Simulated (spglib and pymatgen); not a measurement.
**PrCoSi structure problem**

Data:

```
PrCoSi
1.0
    4.04148     0.00000     0.00000
    0.00000     4.04148     0.00000
    0.00000     0.00000     7.10203
Pr Co Si
2 2 2
Direct
  0.00000   0.50000   0.31060
  0.50000   0.00000   0.68940
  0.00000   0.00000   0.00000
  0.50000   0.50000   0.00000
  0.00000   0.50000   0.83966
  0.50000   0.00000   0.16034
```

Find the space group, the conventional cell and the occupied Wyckoff positions.

Tetragonal, point group 4/mmm, Pearson symbol tP6; the primitive cell holds 6 atoms. Sites, in one of the equivalent choices of origin:

Space group P4/nmm, origin choice 1 (No. 129); a = b = 4.041 Å, c = 7.102 Å, α = β = γ = 90.00°

```csv
atom,site,symmetry,x,y,z
Pr,2c,4mm,0.0000,0.5000,0.3106
Co,2a,-4m2,0.0000,0.0000,0.0000
Si,2c,4mm,0.5000,0.0000,0.1603
```

The structure is the DFT-relaxed one (GGA, GGA+U or r2SCAN) of Materials Project entry mp-1018892. (spglib and pymatgen; tolerance 0.01 Å.)
